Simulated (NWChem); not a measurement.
|  | SMILES | formula | geometry optimised at |
|---|---|---|---|
| A | B(S)(C)S | CH5BS2 | B3LYP/6-31G* (spherical d) |
| B | [Br][Mg][O][SiH3] | MgSiH3OBr | B3LYP/6-31G* (spherical d) |
| C | C#CBF | C2H2BF | PBE0/def2-SVP |
| D | C(=C)C#C[SiH3] | C4H6Si | PBE0/def2-SVP |

Task: Rank by dipole moment, lowest first, as NWChem gives it at PW91/6-31G*. Flexible species stand in one conformer each, which need not be the lowest.

Result: B (0.24 D), A (0.74 D), D (1.10 D), C (1.43 D)
